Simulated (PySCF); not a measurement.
Gas-phase reaction: SiHF₂ + SiF₃ + HF = 2 SiHF₃

Energies from PySCF (xtb for GFN2), thermal terms from the rigid-rotor harmonic-oscillator model, ideal gas at 1 bar. † marks an energy on the PBE0/def2-TZVP geometry and frequencies; other levels use their own. MP2 freezes the core. Open shells (unrestricted): SiHF₂ (multiplicity 2), SiF₃ (multiplicity 2); the rest are closed-shell singlets. GFN2 has no spin-polarisation term. SiHF₂: computed as isolated molecules; such fragments, hydroxides, amides, oligomers or adducts are transient or little studied in the gas. MP2 isn't extrapolated to the basis-set limit.

```json
[
 {"level": "BLYP/def2-TZVP†", "ΔH°(298 K), kJ": "-497"},
 {"level": "GFN2-xTB", "ΔH°(298 K), kJ": "?"},
 {"level": "M06-2X/def2-TZVP†", "ΔH°(298 K), kJ": "-536"},
 {"level": "MP2/def2-TZVPP†", "ΔH°(298 K), kJ": "?"},
 {"level": "PBE/def2-SVP", "ΔH°(298 K), kJ": "?"},
 {"level": "PBE0/def2-SVP†", "ΔH°(298 K), kJ": "-512"},
 {"level": "r2SCAN/def2-TZVP†", "ΔH°(298 K), kJ": "-517"},
 {"level": "LDA/def2-TZVP†", "ΔH°(298 K), kJ": "-545"},
 {"level": "ωB97M-V/def2-TZVP†", "ΔH°(298 K), kJ": "?"},
 {"level": "ωB97X-V/def2-TZVP†", "ΔH°(298 K), kJ": "-548"}
]
```

**Question.** Complete the blanks.

**Answer.** 
- GFN2-xTB, ΔH°(298 K), kJ: -640
- MP2/def2-TZVPP†, ΔH°(298 K), kJ: -539
- PBE/def2-SVP, ΔH°(298 K), kJ: -502
- ωB97M-V/def2-TZVP†, ΔH°(298 K), kJ: -554
